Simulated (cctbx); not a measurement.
# Diagnosing a refinement

Cell a = 4.6080 Å, b = 4.6080 Å, c = 15.5800 Å, α = 90.00°, β = 90.00°, γ = 90.00°; space group P4mm (no. 99).

The data are simulated with cctbx, not measured: synchrotron X-rays, λ = 0.7749 Å, to d = 0.65 Å, 95 % of the full sphere, strongest reflection 70000 counts, noise from counting, a 6 % proportional error and a noise floor of 8 counts (s.d.); no absorption, and some extinction, which the refinements don't model.

An anisotropic refinement with weights 1/σ² prints:

```text
Rint 0.047, 857 unique reflections to 0.65 A
cycle     R1     wR2    GooF  max shift (A)
   1  0.0169  0.0431   1.265   0.00461
   2  0.0165  0.0408   1.196   0.00001
final R1 0.0165 wR2 0.0408 GooF 1.196  parameters 33  data/parameter 26.0
atom        x        y        z      Ueq    occ   su(xyz)  su(Uiso or U11)
Yb1    0.50000  0.50000  0.48932   0.0108  1.000  0.00002  0.0001
Ba1    0.50000  0.50000  0.21767   0.0142  1.000  0.00003  0.0001
Ba2    0.50000  0.50000  0.76050   0.0138  1.000  0.00003  0.0001
Zn1    0.00000  0.00000  0.04141   0.0154  1.000  0.00007  0.0002
Zn2    0.00000  0.00000  0.36320   0.0175  1.000  0.00007  0.0002
Zn3    0.00000  0.00000  0.62836   0.0179  1.000  0.00009  0.0002
S1     0.00000  0.00000  0.78242   0.0224  1.000  0.00014  0.0005
S2     0.50000  0.00000  0.05829   0.0189  1.000  0.00012  0.0005
S3     0.00000  0.50000  0.36166   0.0217  1.000  0.00011  0.0006
S4     0.00000  0.50000  0.59818   0.0186  1.000  0.00012  0.0005
difference map: max 2.62 min -1.03 rms 0.14
Q1    0.5000  0.5000  0.0087    1    2.63  2.43 A from S2
Q2    0.5000  0.5000  0.2350    1    0.79  0.27 A from Ba1
Q3    0.5000  0.5000  0.7478    1    0.54  0.20 A from Ba2
Q4    0.5000  0.5000  0.1123    1    0.47  1.64 A from Ba1
Q5    0.0000  0.1157  0.1301    4    0.46  1.48 A from Zn1
Q6    0.0000  0.5000  0.7372    2    0.42  2.17 A from S4
```

Q: Accept it or mend it, and why?

Mend it. The fault: an atom left out, Li at (1/2, 1/2, 0.0109). Against the right model at the same level, R1 goes from 0.0147 to 0.0165 and GooF from 0.95 to 1.20 and the top difference peak, 2.6 e/Å³, lies 2.43 Å from S2. Q1 is the missing atom. With scattering power missing, scale and phases suffer, so peaks may also grow on the heavy atoms.

The compound is Ba2LiYbZn3S7. The right model at the same level gives:

```text
Rint 0.047, 857 unique reflections to 0.65 A
cycle     R1     wR2    GooF  max shift (A)
   1  0.0148  0.0327   0.961   0.00065
   2  0.0147  0.0325   0.954   0.00040
final R1 0.0147 wR2 0.0325 GooF 0.954  parameters 36  data/parameter 23.8
atom        x        y        z      Ueq    occ   su(xyz)  su(Uiso or U11)
Yb1    0.50000  0.50000  0.48928   0.0111  1.000  0.00001  0.0001
Ba1    0.50000  0.50000  0.21767   0.0147  1.000  0.00002  0.0001
Ba2    0.50000  0.50000  0.76046   0.0139  1.000  0.00002  0.0001
Zn1    0.00000  0.00000  0.04140   0.0154  1.000  0.00005  0.0001
Zn2    0.00000  0.00000  0.36337   0.0174  1.000  0.00005  0.0002
Zn3    0.00000  0.00000  0.62855   0.0179  1.000  0.00007  0.0002
S1     0.00000  0.00000  0.78227   0.0233  1.000  0.00013  0.0004
S2     0.50000  0.00000  0.05834   0.0191  1.000  0.00010  0.0004
S3     0.00000  0.50000  0.36164   0.0218  1.000  0.00009  0.0005
S4     0.00000  0.50000  0.59845   0.0189  1.000  0.00009  0.0004
Li1    0.50000  0.50000  0.01131   0.0336  1.000  0.00119  0.0037
Flack x: 0.000(5)
Hooft y: -0.007(7)  Bijvoet pairs: 414
difference map: max 0.44 min -0.99 rms 0.14
Q1    0.0000  0.0000  0.9899    1    0.44  0.80 A from Zn1
Q2    0.4026  0.4026  0.1082    4    0.42  1.64 A from Li1
Q3    0.0000  0.1312  0.1350    4    0.41  1.58 A from Zn1
Q4    0.3463  0.5000  0.7204    4    0.39  0.94 A from Ba2
Q5    0.1264  0.5000  0.7225    4    0.33  1.82 A from Ba2
Q6    0.3970  0.3970  0.3650    4    0.33  1.89 A from S3
```

This is a model crystal, built by substitution and not relaxed, with assumed displacement parameters.

Wall times of the underlying runs (cctbx, Ba2LiYbZn3S7), all on 1 thread of Arm Neoverse V2, shared host:

| run | wall time |
| --- | --- |
| refinement | 0.42 s |
| refinement (altered settings) | 0.39 s |

[Middle refinement cycles are left out of these outputs.]

[Logs are printed without paths, hosts, clocks, repeated set-up lines and the standing remarks that a program may print on its own settings, such as how far it seeks lower states.]
